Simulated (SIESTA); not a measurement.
Input and output of a self-consistent single point for CdS (P6_3mc, 8 atoms in the cell) (SIESTA).

Level of theory: GGA PBE, numerical atomic orbitals DZP, PseudoDojo PBE standard norm-conserving potentials (rewritten from UPF to PSML) in SIESTA 5.4.2.

```xyz
8
Lattice="4.1822 0.0000 0.0000 -2.0911 3.6219 0.0000 0.0000 0.0000 13.6914" Properties=species:S:1:pos:R:3 pbc="T T T"
Cd     0.0000     0.0000     0.0000
Cd     0.0000     0.0000     6.8457
Cd     2.0911     1.2073    10.2710
Cd     0.0000     2.4146     3.4253
S      0.0000     0.0000    11.1196
S      0.0000     0.0000     4.2739
S      2.0911     1.2073     7.7122
S      0.0000     2.4146     0.8665
```

Reference input (self-consistent single point, DFT, GGA PBE, numerical atomic orbitals DZP, PseudoDojo PBE standard norm-conserving potentials (rewritten from UPF to PSML)): XC.functional = GGA; XC.authors = PBE; potentials = PseudoDojo PBE standard; PAO.BasisSize = DZP; PAO.EnergyShift = 0.005 Ry; MeshCutoff = 300 Ry; kgrid.MonkhorstPack = 6 6 2; OccupationFunction = MP; OccupationMPOrder = 0; ElectronicTemperature = 0.1 eV; MaxSCFIterations = 150; SCF.Mixer.Method = Pulay. This run's input differs from it in these lines:

```diff
@@ -34,4 +34,4 @@
 %block kgrid.MonkhorstPack
-    6   0   0  0.0
-    0   6   0  0.0
+    4   0   0  0.0
+    0   4   0  0.0
     0   0   2  0.0
```

Output (repeated stretches shortened):

```
        iscf     Eharris(eV)        E_KS(eV)     FreeEng(eV)     dDmax    Ef(eV) dHmax(eV)
   scf:    1   -20249.559790   -20274.265357   -20274.265357  1.626653 -4.428136  9.616390
   scf:    2   -20287.286278   -20281.836836   -20281.836836  0.235407 -4.119810  3.700024
   scf:    3   -20283.459943   -20282.979660   -20282.979660  0.135956 -4.087870  0.285416
   scf:    4   -20282.942115   -20282.969580   -20282.969580  0.034395 -4.344816  0.552499
   scf:    5   -20282.996373   -20282.985031   -20282.985031  0.015740 -4.246365  0.169970
   scf:    6   -20282.987585   -20282.986421   -20282.986421  0.004153 -4.234583  0.088960
   scf:    7   -20282.987121   -20282.986898   -20282.986898  0.004154 -4.214883  0.002154
   scf:    8   -20282.986896   -20282.986898   -20282.986898  0.000079 -4.214696  0.004856
   scf:    9   -20282.986900   -20282.986899   -20282.986899  0.000222 -4.215752  0.000019
   scf:   10   -20282.986899   -20282.986899   -20282.986899  0.000001 -4.215757  0.000013
SCF Convergence by DM+H criterion
max |DM_out - DM_in|         :     0.0000013765
max |H_out - H_in|      (eV) :     0.0000126015
SCF cycle converged after 10 iterations

Using DM_out to compute the final energy and forces

siesta: E_KS(eV) =           -20282.9869

siesta: E_KS - E_eggbox =    -20282.9869

siesta: Atomic forces (eV/Ang):
     1   -0.000114    0.000065    0.001519
     2    0.000114   -0.000065    0.001519
     3   -0.000100    0.000057   -0.011720
     4    0.000100   -0.000057   -0.011720
     5    0.000111   -0.000064    0.084574
     6   -0.000111    0.000064    0.084574
     7   -0.000117    0.000067   -0.072314
     8    0.000117   -0.000067   -0.072314
   Tot    0.000000    0.000000    0.004118
   Max    0.084574
   Res    0.032303    sqrt( Sum f_i^2 / 3N )
   Max    0.084574    constrained

   [... lines left out ...]
siesta: FreeEng =    -20282.986899
siesta: Cell volume =        207.386707 Ang**3
siesta:          -2.02925880         -3.33715867  kBar
   [... lines left out ...]

mulliken: Qtot =      104.000

Mulliken Atomic Populations:
Atom #   charge [q] valence [e]  Species
     1     0.380842   19.619158  Cd
     2     0.380842   19.619158  Cd
     3     0.375542   19.624458  Cd
     4     0.375542   19.624458  Cd
     5    -0.381696    6.381696  S
     6    -0.381696    6.381696  S
     7    -0.374688    6.374688  S
     8    -0.374688    6.374688  S
 Total     0.000000
```

The run converged in 10 iterations. Against the reference run the free energy rises by 6.8 meV/atom, the pressure moves little (-0.27 to -0.20 GPa), the largest force moves little (0.084 to 0.085 eV/Å) and the gap on the mesh hardly changes (1.300 to 1.294 eV).

The starting cell was generated: these elements placed on a structure prototype, without a prior relaxation; it need not be a known phase or ordering of this composition. Its lattice was rescaled by a random factor within 2.5 % of one. Values carry the incompleteness of an atom-centred basis.
